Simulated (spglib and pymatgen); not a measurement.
**RbLaTa2O7 in P4/mmm**

```cif
data_LaO7RbTa2
_chemical_formula_sum 'Rb1 La1 Ta2 O7'
_space_group_name_H-M_alt 'P4/mmm'
_space_group_IT_number 123
_space_group_name_Hall '-P 4 2'
_cell_length_a 3.91039
_cell_length_b 3.91039
_cell_length_c 11.31446
_cell_angle_alpha 90.000
_cell_angle_beta 90.000
_cell_angle_gamma 90.000
loop_
_atom_site_label
_atom_site_type_symbol
_atom_site_symmetry_multiplicity
_atom_site_Wyckoff_symbol
_atom_site_fract_x
_atom_site_fract_y
_atom_site_fract_z
_atom_site_occupancy
Rb1 Rb 1 d 0.50000 0.50000 0.50000 1
La1 La 1 c 0.50000 0.50000 0.00000 1
Ta1 Ta 2 g 0.00000 0.00000 0.20368 1
O1 O 1 a 0.00000 0.00000 0.00000 1
O2 O 4 i 0.00000 0.50000 0.16559 1
O3 O 2 g 0.00000 0.00000 0.36298 1
```

Q: Describe the stacking of atomic layers parallel to (100) and the surface mesh of an ideal cut.

A: Surface mesh 3.910 Å × 11.314 Å, angle 90.0°, area 44.24 Å². The stacking repeats (up to a lateral shift) every 3.910 Å. Layers (atoms within 0.1 Å grouped), per mesh:

| layer | height (Å) | atoms | formal charge | gap to next (Å) |
|---|---|---|---|---|
| 1 | 0.00 | O5 Ta2 | 0 | 1.96 |
| 2 | 1.96 | La O2 Rb | 0 | 1.96 |

With formal charges Rb +1, La +3, Ta +5, O -2: every layer is neutral, Tasker type I (non-polar).

Coordinates from mp-541600 of the Materials Project (computed, not measured). Worked out with spglib and pymatgen to 0.01 Å.
